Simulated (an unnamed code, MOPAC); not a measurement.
Diatomic NaH-, multiplicity 2 (lowest of 2S+1 = 2, 4 at CCSD(T)/def2-TZVPP on PBE0 minima; our sources give no spin for the ground state, which may be another).

Constants: fifth-degree fit in 1/R to seven points, most abundant isotopes. Runs in def2 and cc sets follow the lowest solution found near the PBE0 minimum.

Run with the unnamed code (Gaussian basis) for Hartree–Fock, density functionals and correlated methods; MOPAC for PM3 (differences of heats of formation). Each number belongs to the level named beside it.

```
level                 r_e (Å)  ω_e (cm⁻¹)  ω_e x_e (cm⁻¹)  α_e (cm⁻¹)
--------------------  -------  ----------  --------------  ----------
PM3                     1.975        1350             7.2       0.021
SVWN5/def2-TZVPP        2.013         899              22        0.17
PBE/def2-TZVPP          2.037         885              22        0.17
r2SCAN/def2-TZVPP       2.044         892              22        0.17
B97M-V/def2-TZVPP       2.067         850              23        0.17
B3LYP/def2-TZVPP        2.028         904              23        0.17
PBE0/def2-TZVPP         2.029         912              21        0.16
BHLYP/def2-TZVPP        2.018         934              22        0.16
CAM-B3LYP/def2-TZVPP    2.014         926              22        0.16
wB97X-V/def2-TZVPP      2.031         926              20        0.15
wB97M-V/def2-TZVPP      2.049         871              21        0.17
B2PLYP/def2-TZVPP       2.018         923              22        0.17
CCSD/def2-TZVPP         2.018         917              21        0.17
CCSD/def2-QZVPP         2.000         969              33        0.19
CCSD(T)/def2-TZVPP      2.017         916              21        0.17
CCSD(T)/def2-QZVPP      1.998         969              33        0.19
```

Correlated levels freeze the inner cores; with def2 sets outer-core shells near the valence are correlated too. The state that PM3 reach isn't checked.

The unnamed code is an electronic-structure program.
